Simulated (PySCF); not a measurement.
Gas-phase reaction: ZrCl₄ + O₃ = ZrOCl₂ + 2 ClO

Energies from PySCF (xtb for GFN2), thermal terms from the rigid-rotor harmonic-oscillator model, ideal gas at 1 bar. † marks an energy on the PBE0/def2-TZVP geometry and frequencies; other levels use their own. Open shells (unrestricted): ClO (multiplicity 2); the rest are closed-shell singlets. GFN2 has no spin-polarisation term. Spin-orbit splitting is ignored; it lowers the true energy and changes the entropy of ClO. Zr: scalar-relativistic def2 core potential, no spin-orbit coupling. ZrOCl₂: computed as isolated molecules; such fragments, hydroxides, amides, oligomers or adducts are transient or little studied in the gas. Strong static correlation: O₃.

```json
[
 {"level": "BLYP/def2-TZVP†", "ΔH°(298 K), kJ": "(withheld)"},
 {"level": "GFN2-xTB", "ΔH°(298 K), kJ": "490"},
 {"level": "M06-2X/def2-TZVP†", "ΔH°(298 K), kJ": "275"},
 {"level": "PBE/def2-TZVP†", "ΔH°(298 K), kJ": "(withheld)"},
 {"level": "PBE0/def2-QZVP†", "ΔH°(298 K), kJ": "274"},
 {"level": "PBE0/def2-SVP†", "ΔH°(298 K), kJ": "355"},
 {"level": "ωB97M-V/def2-TZVP†", "ΔH°(298 K), kJ": "(withheld)"}
]
```

Q: Some entries are withheld; supply them.

A: 
- BLYP/def2-TZVP†, ΔH°(298 K), kJ: 282
- PBE/def2-TZVP†, ΔH°(298 K), kJ: 315
- ωB97M-V/def2-TZVP†, ΔH°(298 K), kJ: 284
